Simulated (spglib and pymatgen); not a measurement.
# LiCrPHO₅: a form to analyse

```yaml
crystal:
  lattice:
    - [5.07045, 0.00000, 0.00000]
    - [-0.71710, 5.25008, 0.00000]
    - [-2.36072, -2.38742, 6.35989]
  atoms:
    - { symbol: Li, position: [0.74700, 0.39410, 0.82500] }
    - { symbol: Li, position: [0.25300, 0.60590, 0.17500] }
    - { symbol: Cr, position: [0.00000, 0.00000, 0.50000] }
    - { symbol: Cr, position: [0.00000, 0.00000, 0.00000] }
    - { symbol: H, position: [0.35940, 0.06850, 0.34740] }
    - { symbol: H, position: [0.64060, 0.93150, 0.65260] }
    - { symbol: P, position: [0.67680, 0.36170, 0.23110] }
    - { symbol: P, position: [0.32320, 0.63830, 0.76890] }
    - { symbol: O, position: [0.83960, 0.04550, 0.72260] }
    - { symbol: O, position: [0.16040, 0.95450, 0.27740] }
    - { symbol: O, position: [0.73270, 0.21120, 0.38700] }
    - { symbol: O, position: [0.26730, 0.78880, 0.61300] }
    - { symbol: O, position: [0.31140, 0.33910, 0.66320] }
    - { symbol: O, position: [0.68860, 0.66090, 0.33680] }
    - { symbol: O, position: [0.36730, 0.24370, 0.06580] }
    - { symbol: O, position: [0.63270, 0.75630, 0.93420] }
    - { symbol: O, position: [0.88960, 0.34120, 0.11830] }
    - { symbol: O, position: [0.11040, 0.65880, 0.88170] }
```

### Question
Give the reciprocal lattice vectors (with 2π) and the volume of the Brillouin zone.

### Answer
rows in 1/Å:
```
1.2392  0.1693  0.5235
0.0000  1.1968  0.4493
0.0000  0.0000  0.9879
```

Zone volume 1.465 Å⁻³.

### Question
How many irreducible k-points remain of a Γ-centred 5×5×4 mesh, with time reversal?

### Answer
51 of 100.

Coordinates from mp-753051 of the Materials Project (computed, not measured). (spglib and pymatgen; tolerance 0.01 Å.)
